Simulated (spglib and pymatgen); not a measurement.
Film: ErAlFe, Amm2 (No. 38), a = 8.7162 Å, b = 5.3665 Å, c = 9.1702 Å, α = β = γ = 90.00°.

Substrate: MgO, Fm-3m (No. 225), a = b = c = 4.1940 Å, α = β = γ = 90.00°; face (110).

**Question.** How well do low-index faces of ErAlFe match MgO (110)? Give a small common cell within about 3 % in length and 1 % in angle.

**Answer.** Several could match; the one computed here: lattice matching after Zur and McGill, cells up to 250 Å², about 3 % in length and 1 % in angle, strain as put on the film; geometry alone, chemistry at the interface ignored.

```
film face  film meshes  substrate meshes  area (Å²)  side 1 (Å)  side 2 (Å)  angle (°)  strain 1 (%)  strain 2 (%)
---------  -----------  ----------------  ---------  ----------  ----------  ---------  ------------  ------------
(100)                8                15      186.6        8.90       20.97       90.0          -3.0          -2.3
(010)             none                 –          –           –           –          –             –             –
(001)                4                15      186.6        8.90       20.97       90.0          +2.1          -2.3
(110)                2                15      186.6        8.90       20.97       90.0          -3.0          +2.4
```

MgO: Coordinates from mp-1265 of the Materials Project (computed, not measured).

Structure: Materials Project mp-1225649, relaxed with DFT. By spglib and pymatgen, symprec 0.01 Å.
